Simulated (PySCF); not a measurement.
H5NbO5, multiplicity 1. Atoms are numbered in the order given.

```xyz
11

Nb     0.0463    -0.0279     0.0000
O     -0.3700     1.8570     0.0000
H     -1.2539     2.2450     0.0000
O      0.1086    -1.9182     0.0000
H     -0.1591    -2.8407     0.0000
O      1.0489     0.1523     1.6172
H      1.1554     1.0198     2.0306
O     -1.9011    -0.1510     0.0000
H     -2.2782    -1.0401     0.0000
O      1.0489     0.1523    -1.6172
H      1.1554     1.0198    -2.0306
```
Charge 0, spin multiplicity 1.

Geometry: B3LYP-D3(BJ)/def2-SVP. The multiplicity is an assumed one; other spin states were not compared. The def2 effective core potentials stand for the cores of Nb; spin–orbit coupling is left out. Other conformers were not sampled.

Level of theory: CAM-B3LYP/def2-TZVP (PySCF).

ESP charges are fitted to the potential on shells at 1.4 to 2.0 van der Waals radii. Atomic charges (e):

```json
[
 {"atom": "Nb1", "ESP fit": "…", "Löwdin": "0.81", "Mulliken": "1.95"},
 {"atom": "O2", "ESP fit": "…", "Löwdin": "-0.35", "Mulliken": "-0.73"},
 {"atom": "H3", "ESP fit": "…", "Löwdin": "0.17", "Mulliken": "0.35"},
 {"atom": "O4", "ESP fit": "…", "Löwdin": "-0.31", "Mulliken": "-0.74"},
 {"atom": "H5", "ESP fit": "…", "Löwdin": "0.17", "Mulliken": "0.33"},
 {"atom": "O6", "ESP fit": "…", "Löwdin": "-0.32", "Mulliken": "-0.72"},
 {"atom": "H7", "ESP fit": "…", "Löwdin": "0.18", "Mulliken": "0.35"},
 {"atom": "O8", "ESP fit": "…", "Löwdin": "-0.36", "Mulliken": "-0.73"},
 {"atom": "H9", "ESP fit": "…", "Löwdin": "0.16", "Mulliken": "0.32"},
 {"atom": "O10", "ESP fit": "…", "Löwdin": "-0.32", "Mulliken": "-0.72"},
 {"atom": "H11", "ESP fit": "…", "Löwdin": "0.18", "Mulliken": "0.35"}
]
```

What belongs in the gaps? (An estimate is asked for; the answer gives what the named calculation found.)


- Nb1, ESP fit: 1.62
- O2, ESP fit: -0.84
- H3, ESP fit: 0.48
- O4, ESP fit: -0.71
- H5, ESP fit: 0.44
- O6, ESP fit: -0.74
- H7, ESP fit: 0.45
- O8, ESP fit: -0.82
- H9, ESP fit: 0.42
- O10, ESP fit: -0.74
- H11, ESP fit: 0.45
